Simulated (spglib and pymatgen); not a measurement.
Space group I4/mmm (No. 139); a = b = 4.6738 Å, c = 21.6618 Å, α = β = γ = 90.00°

| atom | site | symmetry | x | y | z |
|---|---|---|---|---|---|
| Ce | 2b | 4/mmm | 0.0000 | 0.0000 | 0.5000 |
| In | 2a | 4/mmm | 0.0000 | 0.0000 | 0.0000 |
| In | 4d | -4m2 | 0.0000 | 0.5000 | 0.2500 |
| In | 8g | 2mm. | 0.0000 | 0.5000 | 0.1058 |
| Pt | 4e | 4mm | 0.0000 | 0.0000 | 0.3254 |

### Question
Decompose the zone-centre vibrations into irreducible representations and say which are IR or Raman active.

### Answer
Point group 4/mmm, 10 atoms in the primitive cell, 30 modes. Γ = 2A1g + 2B1g + 4Eg + 5A2u + B2u + 6Eu. Acoustic: A2u + Eu. IR active: 4A2u + 5Eu. Raman active: 2A1g + 2B1g + 4Eg. Silent: B2u. (Labels as in phonopy's character tables, standard setting.)

### Question
Can this crystal be polar, piezoelectric or chiral, and how many independent tensor components has it?

### Answer
| Quantity | Value |
|---|---|
| Point group | 4/mmm |
| Centre of inversion | yes |
| Chiral (Sohncke) group | no |
| Spontaneous polarisation | forbidden |
| Dielectric tensor | 2 independent; non-zero ε11, ε22, ε33 |
| Piezoelectric tensor | all zero |
| Elastic tensor | 6 independent; non-zero C11, C12, C13, C22, C23, C33, C44, C55, C66 |

(Cartesian frame: a along x, b in the xy plane; Voigt indices.)

Coordinates from mp-1078439 of the Materials Project (computed, not measured). Analysis: spglib and pymatgen, 0.01 Å.
